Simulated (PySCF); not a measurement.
Gas-phase reaction: CuH + Cl → CuCl + H

Computed with PySCF and rigid-rotor harmonic-oscillator thermochemistry at 1 bar. † marks an energy on the PBE0/def2-TZVP geometry and frequencies; other levels use their own. 6-31G* has spherical d functions here. Open shells (unrestricted): Cl (multiplicity 2, electronic degeneracy 6), H (multiplicity 2); the rest are closed-shell singlets. Spin-orbit splitting is ignored; it lowers the true energy and changes the entropy of Cl. B3LYP is the form with VWN-RPA correlation. Cu: all electrons, no relativistic terms. The harmonic model lacks anharmonicity and excited electronic states, which grow with temperature; levels with a mode under 35 cm⁻¹ are left out.

ΔH° and ΔS° at 298 K: B3LYP/6-31G* -114 kJ, -13 J/K; HF/def2-TZVP† -122 kJ, -12 J/K; PBE0/def2-TZVP -110 kJ, -12 J/K; ωB97M-V/def2-TZVP† -107 kJ, -12 J/K; ωB97X-V/def2-TZVP† -113 kJ, -12 J/K.

Problem. With the heat capacities included, give log10 K (1 bar) at 500, 800, 1200, 1400, 2000 K from B3LYP/6-31G*, HF/def2-TZVP†, PBE0/def2-TZVP, ωB97M-V/def2-TZVP†, ωB97X-V/def2-TZVP†.

Solution. 
```tsv
T (K)	B3LYP/6-31G*	HF/def2-TZVP†	PBE0/def2-TZVP	ωB97M-V/def2-TZVP†	ωB97X-V/def2-TZVP†
500	11.3	12.1	10.9	10.6	11.2
800	6.9	7.4	6.7	6.5	6.8
1200	4.5	4.8	4.3	4.2	4.4
1400	3.8	4.1	3.7	3.6	3.8
2000	2.6	2.8	2.5	2.4	2.6
```
